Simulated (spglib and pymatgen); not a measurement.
Ba(Cd₂Pt)₂ structure problem

Consider the following.

```
CELL_PARAMETERS angstrom
      8.45315     0.00000     0.00000
      0.00000     8.45315     0.00000
      0.00000     0.00000     4.47822
ATOMIC_POSITIONS crystal
  Ba 0.50000 0.50000 0.50000
  Ba 0.00000 0.00000 0.00000
  Cd 0.34326 0.08939 0.50000
  Cd 0.65674 0.91061 0.50000
  Cd 0.41061 0.84326 0.00000
  Cd 0.58939 0.15674 0.00000
  Cd 0.84326 0.41061 0.00000
  Cd 0.15674 0.58939 0.00000
  Cd 0.91061 0.65674 0.50000
  Cd 0.08939 0.34326 0.50000
  Pt 0.77879 0.22121 0.50000
  Pt 0.22121 0.77879 0.50000
  Pt 0.27879 0.27879 0.00000
  Pt 0.72121 0.72121 0.00000
```

### Question
Reduce this cell to its standard setting and name the space group.

### Answer
Tetragonal, point group 4/mmm, Pearson symbol tP14; the primitive cell holds 14 atoms. Sites, in one of the equivalent choices of origin:

Space group P4₂/mnm (No. 136); a = 8.4532 Å, b = 8.4532 Å, c = 4.4782 Å, α = 90.00°, β = 90.00°, γ = 90.00°

```
atom  site  symmetry       x       y       z
----  ----  --------  ------  ------  ------
Ba      2a      m.mm  0.0000  0.0000  0.0000
Cd      8i       m..  0.1567  0.5894  0.0000
Pt      4f      m.2m  0.2788  0.2788  0.0000
```

Structure: Materials Project mp-1104609, relaxed with DFT. Analysis: spglib and pymatgen, 0.01 Å.
